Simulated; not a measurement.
Dissociation curve of OH, doublet.

- UHF/aug-cc-pVDZ
- UMP2 = MP2 on UHF/aug-cc-pVDZ, frozen core
- UCCSD = CCSD on UHF/aug-cc-pVDZ, frozen core
- UCCSD(T) = CCSD(T) on UHF/aug-cc-pVDZ, frozen core
- CASSCF(7,5)/aug-cc-pVDZ
- MRCISD+Q = FIC MRCISD+Q on CASSCF(7,5)/aug-cc-pVDZ, frozen core
- NEVPT2 = SC NEVPT2 on CASSCF(7,5)/aug-cc-pVDZ, frozen core run with an electronic-structure code
- NEVPT4(SD) = FIC NEVPT4(SD) on CASSCF(7,5)/aug-cc-pVDZ, frozen core
- UCCSDT = CCSDT on UHF/aug-cc-pVDZ, frozen core
- UCCSDT(Q) = unnamed code with CCSDT(Q) on UHF/aug-cc-pVDZ, frozen core
- UKS-BLYP = unrestricted BLYP/aug-cc-pVDZ
- UKS-B3LYP = unrestricted B3LYP/aug-cc-pVDZ
- UKS-PBE = unrestricted PBE/aug-cc-pVDZ
- FCI = full CI/aug-cc-pVDZ, frozen core

All curves are set to zero at 0.99 Å and compared with full CI in the same basis at 0.99, 1.03, 1.08, 1.13, 1.22, 1.30, 1.46, 1.59, 1.73, 1.94, 2.12, 2.39, 2.64, 2.90, 3.33, 3.91 Å.

Question: Order the methods by the spread of their error (largest minus smallest) over these points.

Answer: UCCSDT(Q) has the smallest spread and UHF the largest. In order (mEh): UCCSDT(Q) 0.22, UCCSDT 0.64, NEVPT4(SD) 1.77, MRCISD+Q 2.04, NEVPT2 3.41, UCCSD(T) 4.49, UCCSD 7.84, UKS-B3LYP 10.75, UKS-PBE 16.19, UKS-BLYP 17.28, CASSCF(7,5) 25.75, UMP2 31.31, UHF 67.00.

Errors against full CI at some of the points (mEh):

| method | 1.22 Å | 1.46 Å | 1.94 Å | 2.39 Å | 3.91 Å |
|---|---|---|---|---|---|
| UCCSDT(Q) | 0.0 | 0.0 | -0.1 | 0.0 | 0.0 |
| UCCSDT | 0.1 | 0.3 | 0.4 | 0.2 | -0.2 |
| NEVPT4(SD) | 0.3 | 0.8 | 0.7 | -0.3 | -0.7 |
| MRCISD+Q | 0.4 | 1.0 | 0.6 | -0.5 | -0.9 |
| NEVPT2 | 0.5 | 2.2 | 3.3 | 2.3 | 1.6 |
| UCCSD(T) | 0.3 | 1.3 | 4.2 | 2.1 | -0.3 |
| UCCSD | 1.2 | 3.3 | 5.6 | 0.9 | -1.9 |
| UKS-B3LYP | 0.9 | 4.5 | 8.4 | 8.4 | 10.8 |
| UKS-PBE | -2.4 | -1.6 | 5.8 | 8.7 | 13.6 |
| UKS-BLYP | -3.5 | -4.1 | 2.0 | 6.6 | 13.2 |
| CASSCF(7,5) | -0.8 | -4.8 | -17.1 | -23.3 | -25.7 |
| UMP2 | 4.0 | 29.2 | 15.4 | 3.5 | -0.2 |
| UHF | 11.5 | 10.4 | -30.9 | -47.3 | -52.5 |

The unrestricted determinant behind UHF, UMP2, UCCSD, UCCSD(T), UCCSDT, UCCSDT(Q) is spin-contaminated at 1.30 to 3.91 Å (<S²> up to 1.8, against 0.75 for a pure doublet). The unrestricted determinant behind UKS-BLYP, UKS-PBE is spin-contaminated at 1.73 to 3.91 Å (<S²> up to 1.7, against 0.75 for a pure doublet). The unrestricted determinant behind UKS-B3LYP is spin-contaminated at 1.59 to 3.91 Å (<S²> up to 1.8, against 0.75 for a pure doublet).
